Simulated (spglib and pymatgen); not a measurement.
# DyCuPb in P6₃/mmc

Space group P6₃/mmc (No. 194); a = b = 4.6075 Å, c = 7.4189 Å, α = β = 90.00°, γ = 120.00°

```csv
atom,site,symmetry,x,y,z
Dy,2a,-3m.,0.0000,0.0000,0.0000
Cu,2d,-6m2,0.6667,0.3333,0.2500
Pb,2c,-6m2,0.3333,0.6667,0.2500
```

Task: Generate every atomic position in the conventional cell.

Result: 6 atoms, in fractional coordinates:

| atom | x | y | z |
|---|---|---|---|
| Dy | 0.0000 | 0.0000 | 0.0000 |
| Dy | 0.0000 | 0.0000 | 0.5000 |
| Cu | 0.3333 | 0.6667 | 0.7500 |
| Cu | 0.6667 | 0.3333 | 0.2500 |
| Pb | 0.3333 | 0.6667 | 0.2500 |
| Pb | 0.6667 | 0.3333 | 0.7500 |

The structure is the DFT-relaxed one (GGA, GGA+U or r2SCAN) of Materials Project entry mp-1077175. By spglib and pymatgen, symprec 0.01 Å.
